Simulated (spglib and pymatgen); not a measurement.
A powder of TiReSi is hexagonal.

Simulated powder pattern, Ag Kα, λ = 0.560885 Å (kinematic, ideal powder, no thermal factors, no anomalous dispersion; the 18 strongest lines at most, above 1 %, up to 2θ = 30°):

| 2θ (°) | I/Imax (%) |
|---|---|
| 5.48 | 25 |
| 9.49 | 58 |
| 9.94 | 27 |
| 11.36 | 10 |
| 13.76 | 100 |
| 14.52 | 62 |
| 14.82 | 31 |
| 16.48 | 21 |
| 17.63 | 47 |
| 19.96 | 14 |
| 22.03 | 14 |
| 22.15 | 14 |
| 24.04 | 14 |
| 24.23 | 21 |
| 24.78 | 27 |
| 26.00 | 11 |
| 26.07 | 33 |
| 29.90 | 11 |

What lattice and cell parameters give these lines?

Centring P, a = b = 6.7779 Å, c = 3.2357 Å, α = β = 90.00°, γ = 120.00°. Lines: 5.48° (1 0 -1 0), 9.49° (1 1 -2 0), 9.94° (0001), 11.36° (1 0 -1 1), 13.76° (1 1 -2 1), 14.52° (2 1 -3 0), 14.82° (2 0 -2 1), 16.48° (3 0 -3 0), 17.63° (2 1 -3 1), 19.96° (0002), 22.03° (4 0 -4 0), 22.15° (1 1 -2 2), 24.04° (3 2 -5 0), 24.23° (4 0 -4 1), 24.78° (2 1 -3 2), 26.00° (3 0 -3 2), 26.07° (3 2 -5 1), 29.90° (4 0 -4 2). The structure behind the pattern has space group P-62m (No. 189); the lines alone need not fix it.

Structure: Materials Project mp-1095145, relaxed with DFT. Worked out with spglib and pymatgen to 0.01 Å.
